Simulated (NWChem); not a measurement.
Molecule: C₂H₇BFN; SMILES CNB(C)F

```xyz
12

B      0.0256     0.5077     0.0967
F      1.3533     0.4632     0.3631
C     -0.6872     1.9132     0.0154
H     -1.7594     1.8530    -0.2038
H     -0.2222     2.5378    -0.7587
H     -0.5693     2.4612     0.9596
N     -0.6442    -0.7106    -0.0932
C     -0.0597    -2.0416    -0.0343
H     -1.6353    -0.6899    -0.2925
H     -0.1679    -2.5754    -0.9880
H     -0.5211    -2.6535     0.7524
H      1.0055    -1.9496     0.1860
```
Atoms are numbered in this order, from 1.

All runs: NWChem. Pople sets run with spherical d functions. Geometry: optimised at B3LYP/6-31G* (spherical d). Vzz is the largest principal value of the second derivative of the potential at the nucleus (NWChem prints the opposite sign); η is the asymmetry. Non-relativistic.

```tsv
level	Vzz B1 (a.u.)	η B1	Vzz N7 (a.u.)	η N7
PBE/6-31G*	0.252	0.85	-0.726	0.58
PBE/def2-SVP	0.260	0.85	-0.727	0.62
PBE0/def2-TZVP	0.323	0.75	-0.714	0.68
PBE0/6-31G*	…	…	…	0.57
```

### Question
Complete the blanks.

### Answer

- PBE0/6-31G*, Vzz B1 (a.u.): 0.279
- PBE0/6-31G*, η B1: 0.80
- PBE0/6-31G*, Vzz N7 (a.u.): -0.743
